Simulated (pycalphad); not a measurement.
CALPHAD calculation (pycalphad, COST 507 light-alloy database (1999)), 1 atm. No gas phase is included, though pure Mn would boil below 2400 K. These are 1990s assessments: newer ones move some temperatures and phases. Kinetics are ignored, which matters at the lower temperatures.

Molar enthalpy of Cr-32.16Mn (wt.%) in equilibrium (SER reference):

| T (K) | H (kJ/mol) | phases |
|---|---|---|
| 2400 | 100.89 | liquid |
| 2250 | 93.48 | liquid |
| 2100 | 86.09 | liquid |
| 2025 | 82.44 | liquid |
| 1950 | 71.19 | liquid + bcc |
| 1800 | 49.59 | bcc |
| 1725 | 46.01 | bcc |
| 1650 | 42.55 | bcc |
| 1500 | 35.94 | bcc |
| 1350 | 29.78 | bcc |
| 1200 | 24.04 | bcc |
| 1050 | 18.67 | bcc |
| 900 | 13.65 | bcc |
| 750 | 8.27 | bcc + CR3MN5 |
| 600 | 3.38 | bcc + CR3MN5 |

Cooling from 2025 K to 1800 K, across the freezing range, releases 32.8 kJ/mol, or 621 J/g. The slope is 49 J/(mol K) in the liquid and 48 J/(mol K) just below the solidus, where it includes any heat of precipitation. Liquidus 1984 K, solidus 1846 K. Changes were sought between steps of 75 K, so a narrower field can be missed.

Database names, with the compositions (at.%) that they take in these runs: CR3MN5: Mn 62 Cr 38.
